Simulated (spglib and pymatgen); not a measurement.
A powder of Ce₂Ga₁₀Pd is tetragonal.

Simulated powder pattern, Cu Kα1, λ = 1.54056 Å (kinematic, ideal powder, no thermal factors, no anomalous dispersion; the 18 strongest lines at most, above 1 %, up to 2θ = 90°):

| 2θ (°) | I/Imax (%) |
|---|---|
| 20.36 | 13 |
| 28.54 | 12 |
| 31.31 | 84 |
| 31.70 | 64 |
| 35.30 | 62 |
| 39.86 | 18 |
| 40.80 | 100 |
| 45.15 | 40 |
| 49.72 | 26 |
| 52.31 | 38 |
| 57.38 | 11 |
| 59.07 | 33 |
| 66.20 | 21 |
| 68.60 | 13 |
| 70.72 | 16 |
| 77.33 | 15 |
| 86.32 | 17 |
| 88.39 | 10 |

Assign Miller indices and find the cell.

Centring I, a = 4.4198 Å, b = 4.4198 Å, c = 26.1756 Å, α = 90.00°, β = 90.00°, γ = 90.00°. Lines: 20.36° (101), 28.54° (110), 31.31° (107), 31.70° (114), 35.30° (116), 39.86° (118), 40.80° (200), 45.15° (1 1 10), 49.72° (1 0 13), 52.31° (217), 57.38° (1 1 14), 59.07° (220), 66.20° (2 1 13), 68.60° (314), 70.72° (316), 77.33° (3 1 10), 86.32° (2 0 20), 88.39° (400). The structure behind the pattern has space group I4/mmm (No. 139); the lines alone need not fix it.

Coordinates from mp-12746 of the Materials Project (computed, not measured). (spglib and pymatgen; tolerance 0.01 Å.)
